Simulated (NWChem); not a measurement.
System: CHF$_{2}$NOSi; SMILES [SiH](N=C=O)(F)F

```xyz
7

Si    -0.0001     0.8958     0.3822
F     -1.2923     1.5240    -0.3323
F      1.2910     1.5246    -0.3337
N      0.0001    -0.7785     0.1357
C      0.0006    -1.9616    -0.0671
O      0.0009    -3.1088    -0.2545
H      0.0006     1.2470     1.8081
```
Atoms are numbered in this order, from 1.

Computed with NWChem. Pople sets run with spherical d functions. Coordinates come from a PBE0/def2-SVP optimisation. B3LYP is NWChem's, with the RPA form of VWN correlation. Atomic charges in e: unrestrained fits to the electrostatic potential beside Mulliken populations; buried atoms are poorly determined by the fit.

For level B3LYP/def2-SVP:

| Quantity | Result |
|---|---|
| ESP Si1 | 1.06 |
| Mulliken Si1 | 0.97 |
| Mulliken F2 | -0.32 |
| Mulliken F3 | -0.32 |
| ESP N4 | -0.58 |
| Mulliken N4 | -0.21 |
| ESP C5 | 0.69 |
| Mulliken C5 | 0.10 |

**Question.** Estimate the same quantities for level Hartree-Fock/6-31G*.

**Answer.** 
| Item | Result |
|---|---|
| ESP Si1 | 1.20 |
| Mulliken Si1 | 1.53 |
| Mulliken F2 | -0.52 |
| Mulliken F3 | -0.52 |
| ESP N4 | -0.70 |
| Mulliken N4 | -0.72 |
| ESP C5 | 0.84 |
| Mulliken C5 | 0.84 |
